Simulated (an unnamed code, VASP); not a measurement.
# Cross-check of GaP between VASP and the unnamed code, part 2 of 2

One calculation is typed for both programs; each brings its own data sets and cutoff. How far apart do they land?

VASP 6.6.1 and the unnamed code.

So far: The starting structure; VASP: G0W0 gap, PBE.

**3. The unnamed code: G0W0 gap, PBE**

Level of this step: the unnamed code beside VASP: G0W0 on Kohn-Sham DFT, plane waves, PBE, G0W0 (unnamed code).

The unnamed code runs on its default PAW (the set named soft_2) files.

The same cell, functional and mesh now go to the unnamed code, which takes its cutoff from its data sets.

input.yaml reads:

```yaml
crystal:
  lattice:
    - [0.0, 2.72525, 2.72525]
    - [2.72525, 0.0, 2.72525]
    - [2.72525, 2.72525, 0.0]
  atoms:
    - { symbol: Ga, position: [0.0, 0.0, 0.0] }
    - { symbol: P, position: [0.75, 0.75, 0.75] }
hamiltonian:
  xc: pbe
  pseudopotentials: { kind: paw }
kpoints:
  mp_grid: { grid: [6, 6, 6] }
scf:
  occupations: { method: fixed }
gw:
  n_empty_bands: 255
  ecut_chi: 200.0
  qp_bands: [v2, c2]
  qp_kpoints: band_edges
  screening: { model: contour_deformation }
```

Started as:

```console
> dft run input.yaml --threads 4 --pin off --max-ram 9216MiB --backend cpu --events-out ev --progress --plain --runs-dir out
```

Numbers of over 12 decimals in the logs are rounded to 6 here.

The program printed:

```text
Engine: dft, aarch64-unknown-linux-gnu
Pseudopotentials: kind: paw
Pseudopotential: Ga, paw, valence charge 13, recommended cutoff 420 eV (normal), Ga.paw
Pseudopotential: P, paw, valence charge 5, recommended cutoff 420 eV (normal), P.paw
Functional definition: PBE
  parameter kappa = 0.804
  parameter beta = 0.066725
  exchange = pbe_x(kappa = kappa, mu = beta*pi^2/3)
  correlation = pbe_c(beta = beta)
Crystal: 2 atoms, lattice volume = 40.481 Å³
Basis set: ecut = 420 eV, 749 PW (Γ)
Bands: 13, of which v1, the nominal top of the filled ones, is band 9 counted from 1 (8 counted from 0)
Symmetry: 24 space group operations
Space group: F-43m (ITA 216), of the structure as read, at distance tolerance 3.4e-5 Å
k-points: 16 of 216 (time reversal used)
Non-local potential: Ga, projectors of the file, l = 0: 2, l = 1: 2, l = 2: 3, l = 3: 1
Non-local potential: P, projectors of the file, l = 0: 2, l = 1: 2, l = 2: 2
PAW form: soft (Blöchl's): semilocal exchange-correlation on the pseudo side does not see the compensation charge
PAW one-centre angular grid: Ga, 590 points (default); XC on 64 Gauss nodes
PAW one-centre angular grid: P, 110 points (default); XC on 64 Gauss nodes
Initial density: superposition of atomic densities (neutral atoms: chi_scale 0, normalization atom), corrected by the library's trained network
Initial wavefunctions: pseudopotential atomic-orbital guess
Functional: x = pbe(κ = 0.804, μ = 0.219515), c = pbe(β = 0.066725)
SCF iter   1: F=—  HF=-4539.535104 eV  |F-HF|=—  |Δ(HF+E_count)|=         —  Δρ=1.41e-3  dr2=8.80e-4  ethr=1.77e-3  ⟨swp⟩=5.0  Hψ=1101  notcnv=0  defer=27
preconditioner: auto → none  [insulator: Δε(μ)=1.644 eV  Ē_g=15.511 eV  n_scr=14 (ndim 8)  ℏωp=24.8 eV  f_vac=0.011  ε∞_Penn≈3.5]
SCF iter   2: F=—  HF=-4539.534329 eV  |F-HF|=—  |Δ(HF+E_count)|=   7.75e-4  Δρ=1.22e-3  dr2=4.00e-4  ethr=4.89e-6  ⟨swp⟩=2.9  Hψ=551  notcnv=0  defer=31
SCF iter   3: F=—  HF=-4539.534139 eV  |F-HF|=—  |Δ(HF+E_count)|=   1.90e-4  Δρ=4.56e-4  dr2=5.94e-5  ethr=2.22e-6  ⟨swp⟩=2.0  Hψ=390  notcnv=0  defer=27
SCF iter   4: F=—  HF=-4539.534181 eV  |F-HF|=—  |Δ(HF+E_count)|=   4.19e-5  Δρ=1.69e-4  dr2=6.37e-6  ethr=3.30e-7  ⟨swp⟩=2.0  Hψ=382  notcnv=0  defer=26
SCF iter   5: F=—  HF=-4539.534179 eV  |F-HF|=—  |Δ(HF+E_count)|=   2.31e-6  Δρ=3.90e-5  dr2=7.16e-7  ethr=3.54e-8  ⟨swp⟩=2.1  Hψ=346  notcnv=0  defer=26
SCF iter   6: F=—  HF=-4539.534179 eV  |F-HF|=—  |Δ(HF+E_count)|=   3.40e-7  Δρ=2.54e-5  dr2=1.32e-7  ethr=3.98e-9  ⟨swp⟩=2.0  Hψ=272  notcnv=0  defer=26
SCF iter   7: F=-4539.534179 eV  HF=-4539.534179 eV  |F-HF|=6.57e-9  |Δ(HF+E_count)|=   9.31e-9  Δρ=5.73e-6  dr2=5.96e-9  ethr=5.56e-10  ⟨swp⟩=6.8  Hψ=991  notcnv=0
SCF 1 converged in 7 iterations: F = -4539.534179 eV  dr2 = 5.96e-9
  greatest PAW one-centre occupation: 0.994 electrons in one spin orbital (limit 2), on the Ga atom at site 0 (counted from 0), in its partial waves of l = 2
NSCF: frozen V_eff on 16 k-points
G₀W₀ screening: q 1/16
G₀W₀ screening: q 2/16 (q-point 6)
G₀W₀ screening: q 3/16 (q-point 7)
G₀W₀ screening: q 4/16 (q-point 8)
G₀W₀ screening: q 5/16 (q-point 11)
G₀W₀ screening: q 6/16 (q-point 14)
G₀W₀ screening: q 7/16 (q-point 15)
G₀W₀ screening: q 8/16 (q-point 9)
G₀W₀ screening: q 9/16 (q-point 12)
G₀W₀ screening: q 10/16 (q-point 16)
G₀W₀ screening: q 11/16 (q-point 2)
G₀W₀ screening: q 12/16 (q-point 3)
G₀W₀ screening: q 13/16 (q-point 5)
G₀W₀ screening: q 14/16 (q-point 10)
G₀W₀ screening: q 15/16 (q-point 4)
G₀W₀ screening: q 16/16 (q-point 13)
G₀W₀ self-energy: k 1/9
G₀W₀ self-energy: k 2/9
G₀W₀ self-energy: k 3/9
G₀W₀ self-energy: k 4/9
G₀W₀ self-energy: k 5/9
G₀W₀ self-energy: k 6/9
G₀W₀ self-energy: k 7/9
G₀W₀ self-energy: k 8/9
G₀W₀ self-energy: k 9/9
NSCF: frozen V_eff on 1 k-points
NSCF: frozen V_eff on 1 k-points
SCF converged after 7 iterations
Free energy (F): -4539.534179 eV
Harris-Foulkes:  -4539.534179 eV  (|F-HF|=6.57e-9)
Internal energy: -4539.534179 eV  (E = F + TS)
E sigma→0 (E₀):  -4539.534179 eV
Fermi energy:    7.092275 eV
--- Per-component energies (eV) ---
  E_band       = -58.175354
  E_kinetic    = 186.372833
  E_local      = -2200.547236  (includes V_loc(G=0)·N_el)
  E_nonlocal   = 458.867989
  E_hartree    = 1017.620740
  E_xc         = -130.788851
  E_vxc        = -119.043671  (∫ρ·V_xc dr)
  E_paw        = -2558.414607  (= ΣΔE_a)
  E_vpaw       = -419.062253  (= ΣTr[D̂ρ^β])
  E_aug_tail   = -0.000104  (compensation charges beyond the density's cutoff)
  E_ewald      = -1312.644944
  E_smearing   = -0.000000  (= −TS)
  E_closure    = -0.000000  (closes the sum)
  Σ components = -4539.534179   (vs F -4539.534179, Δ=0.00e0)
--- Band table (eV; the first three rows and the last of 16) ---
  k-point 0: bands = [... 5 lower, -5.4013, 7.0923, 7.0923, 7.0923, 8.9192, 10.9731, 10.9731, 10.9731]
  k-point 1: bands = [... 5 lower, -5.0450, 4.7047, 6.7210, 6.7210, 9.5048, 11.5213, 11.5213, 12.1169]
  k-point 2: bands = [... 5 lower, -4.0976, 1.8834, 6.1848, 6.1848, 8.9896, 11.8980, 11.8980, 14.6886]
  k-point 15: bands = [... 5 lower, -2.3653, 0.4835, 3.7157, 3.8281, 10.5677, 10.7368, 14.6373, 14.6610]
--- G₀W₀: contour deformation, 7 samples at zero and on the imaginary axis and 2 off it, 216 q-points, 255 empty bands' worth ---
  eigenvalues of the whole cell's RPA ε∞ on this k-mesh (on a slab, of 1 + 4πα/V) = 12.1710, 12.1710, 12.1710; static W/v taken at q = 0 is 0.082163
  bands read: the sum over 264 bands ends inside a degenerate multiplet in 5 slots, whose members it reads at an even weight; the widest, k=0: bands 264 to 266 (counted from 1) at 1/3 each
  gw.qp_kpoints: band_edges: 9 of 16 stored k-points solved, in 1 pass; an edge of the gap read off the rows below is read off those points alone
    valence top: of the k-points left out ik 8 came nearest to being solved in a further pass, in band 9 (counted from 1, as in the quasiparticle table): it holds the edge there only if its correction is more favourable than any solved in that band by at least 0.513 eV; those differ by 0.093 eV
    conduction bottom: of the k-points left out ik 11 came nearest to being solved in a further pass, in band 10 (counted from 1, as in the quasiparticle table): it holds the edge there only if its correction is more favourable than any solved in that band by at least 0.855 eV; those differ by 0.253 eV
    ik  band        ε_KS         Σx   Σc(E_QP)       V_xc       Z   E_QP_lin       E_QP  E_QP is
     0     8      7.0923   -17.1451     1.0956   -15.3974  0.7649     6.4355     6.4401  root
     0     9      7.0923   -17.1451     1.0956   -15.3974  0.7649     6.4355     6.4401  root
     0    10      8.9192   -10.7830    -4.3291   -15.2486  0.7779     9.0558     9.0556  root
     0    11     10.9731    -7.4617    -4.4646   -12.0235  0.7730    11.0704    11.0702  root
     1     8      6.7210   -16.8281     1.1874   -14.9762  0.7636     6.0513     6.0565  root
     1     9      6.7210   -16.8281     1.1874   -14.9762  0.7636     6.0513     6.0565  root
     1    10      9.5048    -9.4840    -4.3034   -13.9025  0.7768     9.6199     9.6198  root
     1    11     11.5213    -7.5906    -4.6396   -12.3376  0.7652    11.6288    11.6286  root
     2     8      6.1848   -16.6317     1.3978   -14.5426  0.7603     5.4872     5.4934  root
     2     9      6.1848   -16.6317     1.3978   -14.5426  0.7603     5.4872     5.4934  root
     2    10      8.9896    -9.2685    -4.1253   -13.4708  0.7816     9.0667     9.0666  root
     2    11     11.8980    -7.2183    -4.7344   -12.0522  0.7619    11.9978    11.9975  root
     3     8      5.9730   -16.5940     1.4889   -14.4026  0.7586     5.2637     5.2705  root
     3     9      5.9730   -16.5940     1.4889   -14.4026  0.7586     5.2637     5.2705  root
     3    10      8.7633    -9.3798    -4.0558   -13.5010  0.7827     8.8288     8.8287  root
     3    11     11.8024    -7.0118    -4.6698   -11.7684  0.7652    11.8893    11.8891  root
     4     8      6.0899   -16.3881     1.3802   -14.3217  0.7603     5.3974     5.4037  root
     4     9      6.0899   -16.3881     1.3802   -14.3217  0.7603     5.3974     5.4037  root
     4    10      9.8643    -7.9599    -4.2225   -12.2552  0.7786     9.9372     9.9371  root
     4    11     10.8926    -9.2876    -4.5477   -13.9029  0.7670    10.9603    10.9602  root
     6     8      4.5263   -16.0512     1.8855   -13.4562  0.7450     3.8070     3.8168  root
     6     9      5.4665   -16.3118     1.6590   -13.9347  0.7546     4.7405     4.7484  root
     6    10      9.8277    -8.5900    -4.2112   -12.8515  0.7778     9.8781     9.8781  root
     6    11     11.7675    -7.4906    -4.7497   -12.3093  0.7598    11.8366    11.8365  root
[...]
10     8      3.7811   -15.5803     2.2848   -12.5591  0.7321     3.0311     3.0447  root
    10     9      4.7122   -16.0799     1.9677   -13.3726  0.7458     3.9624     3.9726  root
    10    10      9.1476    -7.4462    -3.9601   -11.3657  0.7870     9.1070     9.1070  root
    10    11     10.6294    -7.6555    -4.4136   -12.0934  0.7722    10.6537    10.6537  root
    12     8      4.4071   -16.0064     2.0958   -13.1652  0.7416     3.6505     3.6618  root
    12     9      4.4071   -16.0064     2.0958   -13.1652  0.7416     3.6505     3.6618  root
    12    10      8.7432    -6.9016    -3.8036   -10.5886  0.7926     8.6268     8.6266  root
    12    11      8.9127    -7.9321    -3.9612   -11.8951  0.7849     8.9145     8.9145  root
```

It took 2.7 min on 4 threads of Arm Neoverse V1, shared host; peak memory 0.69 GiB.

In the SCF lines HF is the Harris–Foulkes energy and dr2 the Hartree energy of the density residual, in eV; the loop may stop once dr2 is under the threshold and the program's other checks hold. Hψ counts applications of the Hamiltonian.

**4. Comparison**

Known differences besides the PAW data sets themselves: the two programs' PAW sets differ in cores and partial waves, which matters most in GW; the cutoff is 420 eV in the unnamed code and 430 eV in VASP; VASP leaves aspherical gradient terms in its spheres out (LASPH is not set), the unnamed code keeps them; the unnamed code integrates over frequency by contour deformation, VASP on a grid of NOMEGA points. Total energies have different zeros and are not compared.

Both answers:

```
                 quantity  unnamed  VASP  difference
G0W0 gap on the mesh (eV)    2.19  2.22       -0.03
    PBE gap under it (eV)    1.65  1.65        0.00
```

**5. Results**

* difference in G0W0 gap on the mesh (G0W0 gap, PBE): -0.030 eV

In words: The difference in G0W0 gap on the mesh is -0.030 eV (G0W0 gap, PBE), within the 0.15 eV picked in this series as the mark of a large difference. How closely two codes agree says nothing of how well the functional describes the real material.

[Lines on the potential files, build, host, timing and source positions are cut from VASP's logs without a mark.]

[Logs are printed without paths, hosts, clocks, repeated set-up lines and the standing remarks that a program may print on its own settings, such as how far it seeks lower states.]

[Hosts, paths, dates, database ids (printed as entryN), source tags and the programs' standing remarks are cut or masked in the printed files.]
